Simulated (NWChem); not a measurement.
**Volume series of BeS (zincblende structure): lattice constant and bulk modulus**

All runs are NWChem calculations. Level: LDA (Vosko), Troullier-Martins pseudopotentials (valence charges S 6, Be 2), cutoff 30 Ha, shifted 4×4×4 mesh, two-atom cell, no spin-orbit coupling. The cell is scaled uniformly; the run nearest the minimum isn't listed, and energies count from the lowest row shown.

```
volume (Å³/cell)  E (meV/atom)
----------------  ------------
26.03                     15.9
26.58                      6.1
27.14                      0.5
28.24                      0.0
28.80                      5.1
29.35                        ?
```

### Question
Fit the energy as a cubic in V^(−2/3), give the equilibrium lattice constant and bulk modulus, and predict the withheld row.

### Answer
The minimum lies at V₀ = 27.71 Å³, so a₀ = (4V₀)^(1/3) = 4.804 Å, and B₀ = V·d²E/dV² ≈ 100 GPa. The fit predicts 13.3 meV/atom at 29.35 Å³; the run gave 12.4.
